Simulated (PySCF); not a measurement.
C7H11F3O2. Atoms are numbered in the order given.

```xyz
23

C     -2.6366    -0.4716    -0.6153
C     -2.1196    -0.2072     0.8051
C     -2.9390    -0.9848     1.8294
C     -2.1638     1.2969     1.1052
C     -0.6742    -0.6713     0.8841
O     -0.2276    -1.5093     1.6195
O      0.1010    -0.0139    -0.0021
C      1.4592    -0.3691    -0.0145
C      2.1290     0.4667    -1.0770
F      3.4275     0.1616    -1.1270
F      2.0202     1.7690    -0.8198
F      1.6053     0.2433    -2.2811
H     -2.0401     0.0697    -1.3629
H     -2.6041    -1.5451    -0.8575
H     -3.6827    -0.1389    -0.6966
H     -2.5631    -0.8177     2.8489
H     -3.9906    -0.6638     1.7882
H     -2.8965    -2.0659     1.6348
H     -1.7861     1.5125     2.1167
H     -3.2032     1.6552     1.0497
H     -1.5610     1.8646     0.3827
H      1.5961    -1.4352    -0.2515
H      1.9376    -0.1721     0.9570
```

Geometry: PBE0-D3(BJ)/def2-SVP. Other conformers were not sampled.

The numbers are results of PBE0/def2-SVP run with PySCF, not measurements.

| Property | Result |
|---|---|
| total energy | -722.07740 hartree |
| highest occupied level | -8.14 eV |
| lowest empty level | 0.12 eV |
| orbital gap | 8.25 eV |
| dipole moment | 1.42 D |
| quadrupole, principal values (traceless, Buckingham form, about the centre of nuclear charge) | -11.32, 3.95, 7.38 D·Å |
| mean static polarisability | 79.6 bohr³ (11.80 Å³) |
| polarisability, principal values | 71.4, 77.4, 90.1 bohr³ |
